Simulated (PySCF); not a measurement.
Gas-phase reaction: 4 SiH2 + 2 SiH3Cl = i-Si4H10 + 2 SiH2Cl

Method: PySCF energies plus ideal-gas RRHO corrections (1 bar). † marks an energy on the PBE0/def2-TZVP geometry and frequencies. CCSD(T) freezes the core. Open shells (unrestricted): SiH2Cl (multiplicity 2); the rest are closed-shell singlets. SiH2Cl: computed as isolated molecules; such fragments, hydroxides, amides, oligomers or adducts are transient or little studied in the gas. CCSD(T) isn't extrapolated to the basis-set limit.

HF/def2-TZVP† gives ΔH°(298 K) = -579 kJ.

Task: What do CCSD(T)/def2-SVP†, ωB97X-V/def2-TZVP†, r2SCAN/def2-TZVP† give?

Result: CCSD(T)/def2-SVP†: -558 kJ; ωB97X-V/def2-TZVP†: -639 kJ; r2SCAN/def2-TZVP†: -720 kJ. For scale, ΔH°(298 K) is -579 kJ at this level, -567 kJ at ωB97M-V/def2-TZVP†, and runs from -740 to -535 kJ over the 17 levels computed.
